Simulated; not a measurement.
HAl, SMILES `[AlH]` (lower singlet) (charge 0, multiplicity 1). This singlet lies 1.88 eV below the relaxed triplet at the level composite: frozen-core CCSD(T) with HF/cc-pV5Z and the correlation energy extrapolated as X^-3 from cc-pVQZ and cc-pV5Z, plus full CI minus CCSD(T) in cc-pVDZ // B3LYP-D3(BJ)/def2-TZVP.

Cartesian coordinates (Å):
```xyz
2

Al     0.8310     0.0000     0.0000
H     -0.8310     0.0000     0.0000
```
Charge 0, spin multiplicity 1.

The restricted HF start is unstable towards unrestricted orbitals.

Problem. Give the natural occupations of the active orbitals, the CASSCF energy and the corrected energy for frozen-core fic-MRCISD+Q@CASSCF(4e,5o)/cc-pVTZ // B3LYP-D3(BJ)/def2-TZVP.

Solution. 
* **natural occupations**: 1.98, 1.86, 0.07, 0.07, 0.02
* **CASSCF energy**: -242.5073 Ha
* **corrected energy**: -242.5457 Ha
* **weight of the reference**: 0.973
